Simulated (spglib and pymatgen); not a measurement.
Space group C2/m (No. 12); a = 9.968 Å, b = 4.399 Å, c = 6.994 Å, α = γ = 90.00°, β = 98.51°

```csv
atom,site,symmetry,x,y,z
Sc,4i,m,0.4354,0.0000,0.2833
Sc,4i,m,0.2082,0.5000,0.1382
Sc,4i,m,0.1456,0.0000,0.4223
N,4i,m,0.3577,0.0000,0.5744
O,4i,m,0.0775,0.0000,0.7033
O,2b,2/m,0.0000,0.5000,0.0000
O,4i,m,0.2268,0.0000,0.1454
```

Q: Which lines does a powder of this crystal give with neutron radiation (λ = 1.5401 Å)?

A: Simulated powder pattern, neutron, λ = 1.5401 Å (kinematic, ideal powder, no thermal factors, coherent scattering alone; the 30 strongest lines at most, above 1 %, up to 2θ = 90°):

```json
[
 {"2θ (°)": "12.78", "d (Å)": "6.917", "I/Imax (%)": "19", "hkl": "(001)"},
 {"2θ (°)": "17.98", "d (Å)": "4.929", "I/Imax (%)": "5.5", "hkl": "(200)"},
 {"2θ (°)": "22.10", "d (Å)": "4.017", "I/Imax (%)": "15", "hkl": "(110)"},
 {"2θ (°)": "23.64", "d (Å)": "3.760", "I/Imax (%)": "4.4", "hkl": "(201)"},
 {"2θ (°)": "24.92", "d (Å)": "3.568", "I/Imax (%)": "4.7", "hkl": "(-1 1 1)"},
 {"2θ (°)": "29.23", "d (Å)": "3.051", "I/Imax (%)": "5.3", "hkl": "(-2 0 2)"},
 {"2θ (°)": "34.96", "d (Å)": "2.564", "I/Imax (%)": "11", "hkl": "(-3 1 1)"},
 {"2θ (°)": "35.21", "d (Å)": "2.546", "I/Imax (%)": "11", "hkl": "(112)"},
 {"2θ (°)": "40.59", "d (Å)": "2.220", "I/Imax (%)": "93", "hkl": "(401)"},
 {"2θ (°)": "40.63", "d (Å)": "2.218", "I/Imax (%)": "94", "hkl": "(-2 0 3)"},
 {"2θ (°)": "40.99", "d (Å)": "2.199", "I/Imax (%)": "94", "hkl": "(020)"},
 {"2θ (°)": "43.11", "d (Å)": "2.096", "I/Imax (%)": "3.8", "hkl": "(021)"},
 {"2θ (°)": "49.30", "d (Å)": "1.846", "I/Imax (%)": "6.2", "hkl": "(-3 1 3)"},
 {"2θ (°)": "51.14", "d (Å)": "1.784", "I/Imax (%)": "3.9", "hkl": "(-2 2 2)"},
 {"2θ (°)": "54.33", "d (Å)": "1.687", "I/Imax (%)": "7.2", "hkl": "(511)"},
 {"2θ (°)": "58.45", "d (Å)": "1.577", "I/Imax (%)": "49", "hkl": "(-6 0 2)"},
 {"2θ (°)": "59.05", "d (Å)": "1.562", "I/Imax (%)": "99", "hkl": "(421)"},
 {"2θ (°)": "59.08", "d (Å)": "1.562", "I/Imax (%)": "100", "hkl": "(-2 2 3)"},
 {"2θ (°)": "59.11", "d (Å)": "1.561", "I/Imax (%)": "50", "hkl": "(204)"},
 {"2θ (°)": "70.08", "d (Å)": "1.341", "I/Imax (%)": "3.7", "hkl": "(710)"},
 {"2θ (°)": "70.12", "d (Å)": "1.340", "I/Imax (%)": "3.7", "hkl": "(-5 1 4)"},
 {"2θ (°)": "70.58", "d (Å)": "1.333", "I/Imax (%)": "3.6", "hkl": "(-1 1 5)"},
 {"2θ (°)": "70.78", "d (Å)": "1.330", "I/Imax (%)": "3.6", "hkl": "(-3 3 1)"},
 {"2θ (°)": "71.72", "d (Å)": "1.315", "I/Imax (%)": "7.0", "hkl": "(-7 1 2)"},
 {"2θ (°)": "73.85", "d (Å)": "1.282", "I/Imax (%)": "70", "hkl": "(-6 2 2)"},
 {"2θ (°)": "74.44", "d (Å)": "1.273", "I/Imax (%)": "72", "hkl": "(224)"},
 {"2θ (°)": "84.68", "d (Å)": "1.143", "I/Imax (%)": "4.0", "hkl": "(531)"},
 {"2θ (°)": "87.85", "d (Å)": "1.110", "I/Imax (%)": "28", "hkl": "(802)"},
 {"2θ (°)": "87.94", "d (Å)": "1.109", "I/Imax (%)": "29", "hkl": "(-4 0 6)"},
 {"2θ (°)": "88.89", "d (Å)": "1.100", "I/Imax (%)": "31", "hkl": "(040)"}
]
```

Structure: Materials Project mp-755813, relaxed with DFT. Analysis: spglib and pymatgen, 0.01 Å.
